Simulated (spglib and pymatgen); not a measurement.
```cif
data_C2Li2Mn2Na2O14P2
_chemical_formula_sum 'Na2 Li2 Mn2 P2 C2 O14'
_space_group_name_H-M_alt 'P21'
_space_group_IT_number 4
_space_group_name_Hall 'P 2yb'
_cell_length_a 5.30875
_cell_length_b 6.37433
_cell_length_c 8.90116
_cell_angle_alpha 90.000
_cell_angle_beta 91.405
_cell_angle_gamma 90.000
loop_
_atom_site_label
_atom_site_type_symbol
_atom_site_symmetry_multiplicity
_atom_site_Wyckoff_symbol
_atom_site_fract_x
_atom_site_fract_y
_atom_site_fract_z
_atom_site_occupancy
Na1 Na 2 a 0.22690 0.47050 0.26140 1
Li1 Li 2 a 0.23210 0.94060 0.31340 1
Mn1 Mn 2 a 0.22580 0.26870 0.85530 1
P1 P 2 a 0.70380 0.26680 0.06410 1
C1 C 2 a 0.27880 0.23460 0.56880 1
O1 O 2 a 0.26400 0.20050 0.42930 1
O2 O 2 a 0.07010 0.25820 0.64800 1
O3 O 2 a 0.48510 0.24670 0.64880 1
O4 O 2 a 0.78550 0.07430 0.15960 1
O5 O 2 a 0.78840 0.45910 0.15940 1
O6 O 2 a 0.18010 0.76890 0.09280 1
O7 O 2 a 0.40730 0.27090 0.04700 1
```

Problem. Do the factor-group analysis of the Γ-point phonons.

Solution. Point group 2, 24 atoms in the primitive cell, 72 modes. Γ = 36A + 36B. Acoustic: A + 2B. IR active: 35A + 34B. Raman active: 35A + 34B. Silent: none. (Labels as in phonopy's character tables, standard setting.)

Coordinates from mp-760044 of the Materials Project (computed, not measured). By spglib and pymatgen, symprec 0.01 Å.
